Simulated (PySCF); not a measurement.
Constitutional and geometric isomers with formula C2H5B. Gas-phase values, no solvent. One relaxed conformer stands for each flexible species; it need not be the lowest. Strings in code marks are SMILES.

Method: PySCF with B3LYP-D3(BJ)/def2-TZVP // PBE0-D4/def2-TZVP. All candidates: neutral, multiplicity 1. B3LYP has the VWN-RPA correlation part, as in Gaussian. Delta-SCF ions had no search for a lower state. Excitations are Tamm–Dancoff values on a coarser integration grid. The basis has no diffuse functions, so Rydberg states are missing or too high.

- S1 excitation (TDA) = 5.28 eV
- vertical ionisation energy (Delta-SCF) = 10.92 eV
- HOMO–LUMO gap = 5.97 eV

Q: Say which member has these values.
A) `C=BC`
B) `BC=C`
C) `B1CC1`
D) `[H]/B=C/C`

A: B, `BC=C`. The others give `B1CC1`: 4.13 eV, 9.88 eV, 5.68 eV; `[H]/B=C/C`: 2.92 eV, 8.64 eV, 4.49 eV; `C=BC`: 3.48 eV, 8.56 eV, 5.06 eV
